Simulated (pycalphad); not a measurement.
All values are pycalphad results on the COST 507 light-alloy database (1999) (1 atm), not direct measurements. The data set is of 1999 and partly superseded. Phase fractions are per mole of atoms.

Give the equilibrium state of Mg-0.84Cu-0.55Al (at.%) at 510 K.


```
T = 510.00 K, P = 101325 Pa, N = 1 mol of atoms
G = -18641 J/mol, H = 5195 J/mol, S = 46.74 J/(mol K)  (SER reference)
chemical potentials (J/mol): Mg -18255, Cu -50246, Al -39636
phase             fraction      x(Mg)      x(Cu)      x(Al)
HCP_A3              0.9799     0.9995   3.35e-06   0.000504
LAVES_C15           0.0201     0.3335     0.4176     0.2489
```

Give the equilibrium state of Mg-0.84Cu-0.55Al (at.%) at 790 K.

hcp, fraction 0.939, with 0.04 Cu, 0.36 Al at.%; liquid, fraction 0.061, with 13.2 Cu, 3.5 Al at.%.

Database names, with the compositions (at.%) that they take in these runs: LAVES_C15: Cu 42-45 Mg 33 Al 21-25. HCP_A3 is hcp.
